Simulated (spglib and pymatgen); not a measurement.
**W(OF)2: one structure**

Space group Pmc2₁ (No. 26); a = 6.514 Å, b = 3.881 Å, c = 7.671 Å, α = 90.00°, β = 90.00°, γ = 90.00°

```
atom  site  symmetry       x       y       z
----  ----  --------  ------  ------  ------
W       2a       m..  0.0000  0.0541  0.5140
O       2a       m..  0.0000  0.4929  0.0319
O       2a       m..  0.0000  0.0051  0.2837
F       4c         1  0.2805  0.0139  0.0466
```

Question: Which reflections appear in the electron diffraction pattern down [010]?

Answer: one of each Friedel pair, out to 0.61 1/Å (kinematic intensities, thin crystal, no double diffraction; above 0.5 % of the strongest):

```
hkl     g (1/Å)  d (Å)  I (%)
------  -------  -----  -----
100       0.154  6.514    100
002       0.261  3.835     73
102       0.303  3.305     31
1 0 -2    0.303  3.305     31
200       0.307  3.257     38
202       0.403  2.483     11
2 0 -2    0.403  2.483     11
300       0.461  2.171     52
004       0.521  1.918     47
302       0.529  1.890     23
3 0 -2    0.529  1.890     23
104       0.544  1.840     26
1 0 -4    0.544  1.840     26
204       0.605  1.653     15
2 0 -4    0.605  1.653     15
400       0.614  1.629     35
```

The structure is the DFT-relaxed one (GGA, GGA+U or r2SCAN) of Materials Project entry mp-759764. (spglib and pymatgen; tolerance 0.01 Å.)
